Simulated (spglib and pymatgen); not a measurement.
```
CELL_PARAMETERS angstrom
      7.54268     0.00000     0.00000
      0.00000     6.91322     0.00000
      0.00000     0.00000     5.68712
ATOMIC_POSITIONS crystal
  Nd 0.46942 0.75000 0.14614
  Nd 0.53058 0.25000 0.85386
  Nd 0.03058 0.25000 0.64614
  Nd 0.96942 0.75000 0.35386
  Si 0.12586 0.75000 0.85147
  Si 0.87414 0.25000 0.14853
  Si 0.37414 0.25000 0.35147
  Si 0.62586 0.75000 0.64853
  Pd 0.32623 0.55247 0.59257
  Pd 0.67377 0.44753 0.40743
  Pd 0.17377 0.44753 0.09257
  Pd 0.82623 0.55247 0.90743
  Pd 0.82623 0.94753 0.90743
  Pd 0.17377 0.05247 0.09257
  Pd 0.67377 0.05247 0.40743
  Pd 0.32623 0.94753 0.59257
```

Task: Convert this structure to an XYZ file.

Result: 
```xyz
16
Lattice="7.5427 0.0000 0.0000 0.0000 6.9132 0.0000 0.0000 0.0000 5.6871" Properties=species:S:1:pos:R:3 pbc="T T T"
Nd     3.5407     5.1849     0.8311
Nd     4.0020     1.7283     4.8560
Nd     0.2307     1.7283     3.6747
Nd     7.3120     5.1849     2.0124
Si     0.9493     5.1849     4.8424
Si     6.5934     1.7283     0.8447
Si     2.8220     1.7283     1.9989
Si     4.7207     5.1849     3.6883
Pd     2.4606     3.8193     3.3700
Pd     5.0820     3.0939     2.3171
Pd     1.3107     3.0939     0.5265
Pd     6.2320     3.8193     5.1607
Pd     6.2320     6.5505     5.1607
Pd     1.3107     0.3627     0.5265
Pd     5.0820     0.3627     2.3171
Pd     2.4606     6.5505     3.3700
```

Structure: Materials Project mp-1209845, relaxed with DFT. (spglib and pymatgen; tolerance 0.01 Å.)
